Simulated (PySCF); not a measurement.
Gas-phase reaction: H3SiSiCl3 + H ⇌ SiH4 + SiCl3

Energies from PySCF (xtb for GFN2), thermal terms from the rigid-rotor harmonic-oscillator model, ideal gas at 1 bar. † marks an energy on the PBE0/def2-TZVP geometry and frequencies; other levels use their own. MP2 freezes the core. 6-31G* has spherical d functions here. Open shells (unrestricted): H (multiplicity 2), SiCl3 (multiplicity 2); the rest are closed-shell singlets. GFN2 has no spin-polarisation term. B3LYP is the form with VWN-RPA correlation. H3SiSiCl3: computed as isolated molecules; such fragments, hydroxides, amides, oligomers or adducts are transient or little studied in the gas. MP2 isn't extrapolated to the basis-set limit; its ΔH°(298 K) is -48.6 kJ in def2-SVP and -48.2 kJ in def2-TZVPP. The harmonic model lacks anharmonicity and excited electronic states, which grow with temperature; levels with a mode under 35 cm⁻¹ are left out. Internal rotation in H3SiSiCl3 is treated as a harmonic vibration of one conformer, which makes the entropy rough.

```
level               ΔE electronic, kJ  ΔH°(298 K), kJ  ΔS°(298 K), J/K  ΔG°(1800 K), kJ
------------------  -----------------  --------------  ---------------  ---------------
B3LYP/6-31G*                      -93             -83               36             -110
GFN2-xTB                         -153            -143               21             -143
MP2/def2-SVP†                     -59             -49               33              -71
PBE/def2-TZVP†                    -76             -65               33              -87
r2SCAN/def2-TZVP†                 -81             -71               33              -93
ωB97M-V/def2-TZVP†                -68             -58               33              -80
ωB97X-V/def2-TZVP†                -64             -53               33              -75
```
ΔH° is lowest at GFN2-xTB and highest at MP2/def2-SVP†. No reference value is set beside these.
